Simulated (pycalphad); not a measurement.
Effect of W content in Al-W

Source of the numbers: pycalphad with the COST 507 light-alloy database (1999); pressure 1 atm. The data set is of 1999 and partly superseded. Amounts are mole fractions of atoms.

| alloy | liquidus (K) | first solid | solidus (K) | phases at 625 K |
|---|---|---|---|---|
| Al-6.4W (at.%) | 1550 | AL4W | 934 | AL12W 0.83, fcc 0.17 |
| Al-9.6W (at.%) | 1585 | AL4W | 969 | AL12W 0.79, AL5W 0.21 |
| Al-12.8W (at.%) | 1606 | AL77W23 | 969 | AL5W 0.57, AL12W 0.43 |
| Al-19.2W (at.%) | 1718 | AL2W | 1150 | AL4W 0.76, AL5W 0.24 |

Database names, with the compositions (at.%) that they take in these runs: AL4W: Al 80 W 20; AL5W: Al 83 W 17; AL12W: Al 92 W 8; AL77W23: Al 77 W 23.
